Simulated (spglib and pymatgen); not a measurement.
```
CELL_PARAMETERS angstrom
     -2.07641     2.09396    12.07819
      2.07641    -2.09396    12.07819
      2.07641     2.09396   -12.07819
ATOMIC_POSITIONS crystal
  Pr 0.00000 0.00000 0.00000
  Pr 0.85148 0.35148 0.50000
  Pr 0.14852 0.64852 0.50000
  Ni 0.54973 0.54973 0.00000
  Ni 0.45027 0.45027 0.00000
  Ni 0.69916 0.19916 0.50000
  Ni 0.30084 0.80084 0.50000
  Ge 0.24996 0.24996 0.00000
  Ge 0.75004 0.75004 0.00000
  Ge 0.59966 0.09966 0.50000
  Ge 0.40034 0.90034 0.50000
```

Give it as an XYZ file.


```xyz
11
Lattice="-2.0764 2.0940 12.0782 2.0764 -2.0940 12.0782 2.0764 2.0940 -12.0782" Properties=species:S:1:pos:R:3 pbc="T T T"
Pr     0.0000     0.0000     0.0000
Pr     0.0000     2.0940     8.4905
Pr     2.0764     0.0000     3.5877
Ni     0.0000     0.0000    13.2795
Ni     0.0000     0.0000    10.8769
Ni     0.0000     2.0940     4.8110
Ni     2.0764     0.0000     7.2672
Ge     0.0000     0.0000     6.0381
Ge     0.0000     0.0000    18.1183
Ge     0.0000     2.0940     2.4074
Ge     2.0764     0.0000     9.6708
```

The structure is the DFT-relaxed one (GGA, GGA+U or r2SCAN) of Materials Project entry mp-10221. By spglib and pymatgen, symprec 0.01 Å.
